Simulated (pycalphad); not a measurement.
Computed with pycalphad from the COST 507 light-alloy database (1999), at 1 atm. These are 1990s assessments: newer ones move some temperatures and phases. Phase fractions are per mole of atoms.

Question: Give the equilibrium state of Cu-0.1391Cr (wt.%) at 577 °C.

Answer: 
```
T = 850.00 K, P = 101325 Pa, N = 1 mol of atoms
G = -36870 J/mol, H = 14615 J/mol, S = 60.57 J/(mol K)  (SER reference)
chemical potentials (J/mol): Cu -36884, Cr -28649
phase             fraction      x(Cu)      x(Cr)
FCC_A1              0.9984     0.9999   5.21e-05
BCC_A2              0.0016   3.38e-13     1.0000
```

FCC_A1 is fcc; BCC_A2 is bcc.
